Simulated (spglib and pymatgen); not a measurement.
The cell below is in an arbitrary setting: basis, origin, orientation and order of atoms are not standard.

```cif
data_Al2Er4Si4
_chemical_formula_sum 'Al2 Er4 Si4'
_space_group_name_H-M_alt 'P 1'
_space_group_IT_number 1
_cell_length_a 10.27647
_cell_length_b 8.60359
_cell_length_c 6.92863
_cell_angle_alpha 90.000
_cell_angle_beta 116.333
_cell_angle_gamma 33.153
loop_
_space_group_symop_operation_xyz
  'x, y, z'
loop_
_atom_site_label
_atom_site_type_symbol
_atom_site_fract_x
_atom_site_fract_y
_atom_site_fract_z
_atom_site_occupancy
Al1 Al 0.43212 0.24262 0.11758 1
Al2 Al 0.43212 0.74262 0.61758 1
Er1 Er 0.93212 0.03194 0.61758 1
Er2 Er 0.93212 0.53194 0.11758 1
Er3 Er 0.93212 0.45330 0.61758 1
Er4 Er 0.93212 0.95330 0.11758 1
Si1 Si 0.64263 0.03211 0.61758 1
Si2 Si 0.64263 0.53211 0.11758 1
Si3 Si 0.22161 0.45313 0.61758 1
Si4 Si 0.22161 0.95313 0.11758 1
```

**Question.** Find the space group, the conventional cell and the occupied Wyckoff positions.

**Answer.** Orthorhombic, point group mmm, Pearson symbol oI10; the primitive cell holds 5 atoms. Sites, in one of the equivalent choices of origin:

Space group Immm (No. 71); a = 4.052 Å, b = 5.620 Å, c = 8.604 Å, α = β = γ = 90.00°

```
atom  site  symmetry       x       y       z
----  ----  --------  ------  ------  ------
Er      4j       mm2  0.0000  0.5000  0.2107
Al      2a       mmm  0.0000  0.0000  0.0000
Si      4h       m2m  0.0000  0.2105  0.5000
```

Structure: Materials Project mp-10529, relaxed with DFT. By spglib and pymatgen, symprec 0.01 Å.
